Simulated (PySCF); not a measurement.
Gas-phase reaction: 2 PO + 2 H2 → HPO2 + PH3

Computed with PySCF and rigid-rotor harmonic-oscillator thermochemistry at 1 bar. † marks an energy on the PBE0/def2-TZVP geometry and frequencies; other levels use their own. 6-31G* has spherical d functions here. Open shells (unrestricted): PO (multiplicity 2, electronic degeneracy 4); the rest are closed-shell singlets. Spin-orbit splitting is ignored; it lowers the true energy and changes the entropy of PO. B3LYP is the form with VWN-RPA correlation. HPO2: computed as isolated molecules; such fragments, hydroxides, amides, oligomers or adducts are transient or little studied in the gas. The harmonic model lacks anharmonicity and excited electronic states, which grow with temperature; levels with a mode under 35 cm⁻¹ are left out. Internal rotation in HPO2 is treated as a harmonic vibration of one conformer, which makes the entropy rough.

ΔH° and ΔS° at 298 K: B3LYP/6-31G* -368 kJ, -236 J/K; HF/6-31G* -354 kJ, -238 J/K; PBE/def2-TZVP† -394 kJ, -237 J/K; r2SCAN/def2-TZVP† -401 kJ, -237 J/K.

### Question
With the heat capacities included, give log10 K (1 bar) at 500, 600, 1000, 1600, 2500 K from B3LYP/6-31G*, HF/6-31G*, PBE/def2-TZVP†, r2SCAN/def2-TZVP†.

### Answer
```csv
T (K),B3LYP/6-31G*,HF/6-31G*,PBE/def2-TZVP†,r2SCAN/def2-TZVP†
500,25.9,24.4,28.7,29.4
600,19.4,18.1,21.7,22.3
1000,6.3,5.5,7.7,8.1
1600,-1.0,-1.6,-0.1,0.1
2500,-5.2,-5.7,-4.7,-4.5
```
